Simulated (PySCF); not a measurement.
Gas-phase reaction: InCl₂ + InH₃ + 3 C₂H₃ (vinyl) ⇌ 2 InH₂Cl + 2 C₃H₄ (cyclic)

Energies from PySCF (xtb for GFN2), thermal terms from the rigid-rotor harmonic-oscillator model, ideal gas at 1 bar. † marks an energy on the PBE0/def2-TZVP geometry and frequencies; other levels use their own. Open shells (unrestricted): InCl₂ (multiplicity 2), C₂H₃ (vinyl) (multiplicity 2); the rest are closed-shell singlets. GFN2 has no spin-polarisation term. B3LYP is the form with VWN-RPA correlation. In: scalar-relativistic def2 core potential, no spin-orbit coupling. InCl₂, InH₃, InH₂Cl: computed as isolated molecules; such fragments, hydroxides, amides, oligomers or adducts are transient or little studied in the gas. The harmonic model lacks anharmonicity and excited electronic states, which grow with temperature; levels with a mode under 35 cm⁻¹ are left out. Soft modes under 120 cm⁻¹ make the harmonic entropy rough for InCl₂.

ΔH° and ΔS° at 298 K: B3LYP/def2-TZVP† -348 kJ, -207 J/K; BLYP/def2-TZVP† -326 kJ, -207 J/K; GFN2-xTB -553 kJ, -211 J/K; M06-2X/def2-TZVP† -424 kJ, -207 J/K.

Question: With the heat capacities included, give log10 K (1 bar) at 600, 1000, 1600, 1800, 2500 K from B3LYP/def2-TZVP†, BLYP/def2-TZVP†, GFN2-xTB, M06-2X/def2-TZVP†.

Answer: 
```csv
T (K),B3LYP/def2-TZVP†,BLYP/def2-TZVP†,GFN2-xTB,M06-2X/def2-TZVP†
600,19.4,17.5,37.0,26.0
1000,7.2,6.1,17.7,11.2
1600,0.5,-0.2,7.0,3.0
1800,-0.7,-1.3,5.0,1.5
2500,-3.4,-3.8,0.7,-1.8
```
